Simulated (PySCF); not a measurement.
Gas-phase reaction: 2 Al + 4 H + Cl₂ → 2 AlH₂Cl

Computed with PySCF and rigid-rotor harmonic-oscillator thermochemistry at 1 bar. † marks an energy on the PBE0/def2-TZVP geometry and frequencies; other levels use their own. MP2 and CCSD(T) freeze the core. 6-31G* has spherical d functions here. Open shells (unrestricted): Al (multiplicity 2, electronic degeneracy 6), H (multiplicity 2); the rest are closed-shell singlets. Spin-orbit splitting is ignored; it lowers the true energy and changes the entropy of Al. B3LYP is the form with VWN-RPA correlation. AlH₂Cl: computed as isolated molecules; such fragments, hydroxides, amides, oligomers or adducts are transient or little studied in the gas. MP2 isn't extrapolated to the basis-set limit; its ΔH°(298 K) is -1726.1 kJ in def2-SVP and -1750.5 kJ in def2-TZVPP. CCSD(T) isn't extrapolated to the basis-set limit; its ΔH°(298 K) is -1728.0 kJ in def2-SVP and -1753.7 kJ in def2-TZVPP. The harmonic model lacks anharmonicity and excited electronic states, which grow with temperature; levels with a mode under 35 cm⁻¹ are left out.

ΔH° and ΔS° at 298 K: B3LYP/6-31G* -1744 kJ, -505 J/K; CCSD(T)/def2-SVP† -1728 kJ, -505 J/K; CCSD(T)/def2-TZVPP† -1754 kJ, -505 J/K; HF/def2-TZVP† -1508 kJ, -505 J/K; MP2/def2-SVP† -1726 kJ, -505 J/K; MP2/def2-TZVPP† -1750 kJ, -505 J/K.

Question: With the heat capacities included, give log10 K (1 bar) at 800, 1200, 1600, 1800, 2000 K from B3LYP/6-31G*, CCSD(T)/def2-SVP†, CCSD(T)/def2-TZVPP†, HF/def2-TZVP†, MP2/def2-SVP†, MP2/def2-TZVPP†.

Answer: 
```
T (K)  B3LYP/6-31G*  CCSD(T)/def2-SVP†  CCSD(T)/def2-TZVPP†  HF/def2-TZVP†  MP2/def2-SVP†  MP2/def2-TZVPP†
-----  ------------  -----------------  -------------------  -------------  -------------  ---------------
800            86.6               85.6                 87.3           71.3           85.5             87.1
1200           48.2               47.6                 48.7           38.0           47.5             48.5
1600           28.9               28.5                 29.3           21.3           28.4             29.2
1800           22.5               22.1                 22.9           15.7           22.1             22.8
2000           17.4               17.0                 17.7           11.3           17.0             17.6
```
